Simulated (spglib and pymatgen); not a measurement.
## MnCuPt$_{6}$ in Fm-3m

Space group Fm-3m (No. 225); a = b = c = 7.838 Å, α = β = γ = 90.00°

```json
[
 {"atom": "Mn", "site": "4b", "symmetry": "m-3m", "x": "0.5000", "y": "0.5000", "z": "0.5000"},
 {"atom": "Cu", "site": "4a", "symmetry": "m-3m", "x": "0.0000", "y": "0.0000", "z": "0.0000"},
 {"atom": "Pt", "site": "24d", "symmetry": "m.mm", "x": "0.0000", "y": "0.2500", "z": "0.2500"}
]
```

**Question.** Describe the stacking of atomic layers parallel to (111) and the surface mesh of an ideal cut.

**Answer.** Surface mesh 5.542 Å × 5.542 Å, angle 120.0°, area 26.60 Å². The stacking repeats (up to a lateral shift) every 4.525 Å. Layers (atoms within 0.1 Å grouped), per mesh:

| layer | height (Å) | atoms | gap to next (Å) |
|---|---|---|---|
| 1 | 0.00 | Mn Pt3 | 2.26 |
| 2 | 2.26 | Cu Pt3 | 2.26 |

The structure is the DFT-relaxed one (GGA, GGA+U or r2SCAN) of Materials Project entry mp-1206110. (spglib and pymatgen; tolerance 0.01 Å.)
